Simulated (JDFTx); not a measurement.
| Item | Value |
|---|---|
| surface | BeRh(111), Be outermost, slab composition Be6Rh5 |
| bulk | BeRh, Pm-3m, lattice of mp-11276 (not re-optimised) |
| slab | 11 atoms in 11 planes, 1x1, 7.5 Å between the outermost planes |
| in-plane cell | 3.914 × 3.914 Å, 13.27 Å² |
| cell height | 24.0 Å |
| sampling | 6×6×1 k mesh, Fermi smearing 0.01 Ha, no spin polarisation |

Whether this polymorph is the ambient one wasn't checked.

Profiles through the double layer of this slab, charged, in linear PCM (GLSSA13), water, 1 M KF; PBE, GBRV ultrasoft potentials, plane waves to 20/100 Ha, JDFTx (a modified build). z is the height above the outermost atoms, φ the plane-averaged electrostatic potential energy of an electron (zero in the bulk liquid), ρ_b the bound charge of solvent and ions, s the cavity shape function (0 in the solid, 1 in the liquid).

```
z (Å)  n (e/Å³)     s  φ (eV)  ρ_b (10⁻³ e/Å³)
-----  --------  ----  ------  ---------------
0.82     0.0796  0.00  -2.135            -0.03
1.28     0.0267  0.00  -0.831            -2.23
1.73     0.0083  0.03  -0.105            -7.50
2.19     0.0026  0.48  -0.027             0.69
2.65     0.0008  0.96  -0.022             0.87
3.10     0.0003  1.00  -0.018             0.29
3.56     0.0001  1.00  -0.016             0.09
4.02     0.0000  1.00  -0.014             0.02
4.48     0.0000  1.00  -0.012             0.00
4.93     0.0000  1.00  -0.010             0.00
5.39     0.0000  1.00  -0.009             0.00
5.85     0.0000  1.00  -0.007             0.00
6.30     0.0000  1.00  -0.006             0.00
6.76     0.0000  1.00  -0.005             0.00
7.22     0.0000  1.00  -0.005             0.00
7.68     0.0000  1.00  -0.004             0.00
8.13     0.0000  1.00  -0.003             0.00
```

Question: Is the electrode positively or negatively charged, and roughly by how much?

Answer: Positively: σ = 5.7 μC/cm² per face. The liquid's bound charge is of the opposite sign overall, and far from the surface φ decays with the screening length (3.0 Å).
